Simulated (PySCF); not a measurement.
Gas-phase reaction: 3 GeO + 3 GeF4 ⇌ 6 GeF2 + O3

Computed with PySCF (xtb for GFN2) and rigid-rotor harmonic-oscillator thermochemistry at 1 bar. † marks an energy on the PBE0/def2-TZVP geometry and frequencies; other levels use their own. 6-31G* has spherical d functions here. All species are closed-shell singlets. B3LYP is the form with VWN-RPA correlation. Ge: all electrons, no relativistic terms. Strong static correlation: O3.

```json
[
 {"level": "B3LYP/6-31G*", "ΔH°(298 K), kJ": "538"},
 {"level": "GFN2-xTB", "ΔH°(298 K), kJ": "-112"},
 {"level": "M06-2X/def2-TZVP†", "ΔH°(298 K), kJ": "742"},
 {"level": "PBE/def2-SVP", "ΔH°(298 K), kJ": "(withheld)"},
 {"level": "PBE0/def2-SVP†", "ΔH°(298 K), kJ": "(withheld)"}
]
```

**Question.** Some entries are withheld; supply them.

**Answer.** 
- PBE/def2-SVP, ΔH°(298 K), kJ: 508
- PBE0/def2-SVP†, ΔH°(298 K), kJ: 602
